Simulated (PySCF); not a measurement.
Zero-point energy (kcal/mol) of eight silicon and germanium compounds: PBE-D3(BJ) beside B3LYP-D3(BJ), computed with PySCF for isolated molecules in the bases named; differences from unrounded values. The eight are the first of their class met in an unordered collection, after screening for sound electronic states; none was chosen by its value. Each level has its own optimised geometry.

```tsv
molecule	basis	B3LYP-D3(BJ)	PBE-D3(BJ)	difference
1-fluorosilolane (C₄H₉FSi), SMILES C1CC[SiH](F)C1	def2-SVP	77.17	75.15	-2.02
Si(H)(F)(OMe)(NH2) (CH₆FNOSi), SMILES O(C)[SiH](N)F	def2-SVP	50.25	48.91	-1.34
Ge(OMe)(SiH3) (CH6GeOSi), SMILES C[O][Ge][SiH3] (connectivity only; charge and spin as stated), neutral, multiplicity 1	def2-SVP	40.99	39.73	-1.26
C₂H₆O₂Si₂, SMILES C1=CO[SiH2][SiH2]O1	def2-SVP	48.17	46.61	-1.56
C3H9NSi2, SMILES N#CCC[SiH2][SiH3]	def2-SVP	66.64	64.64	-2.00
C₂H₈OSi₃, SMILES C1[Si@H]([SiH3])[Si@H](C=1)O	def2-SVP	55.97	54.26	-1.72
CH11NOSi3, SMILES O[Si@@H]([SiH3])CN[SiH3]	def2-SVP	73.35	71.15	-2.20
CH₆ClFOSi₂, SMILES C[Si@@](O)(Cl)[SiH2]F	def2-SVP	45.93	44.66	-1.27
```

PBE-D3(BJ) lies below B3LYP-D3(BJ) in 8 and above it in 0 of the eight; the mean signed difference is -1.67 and the largest -2.20 kcal/mol.
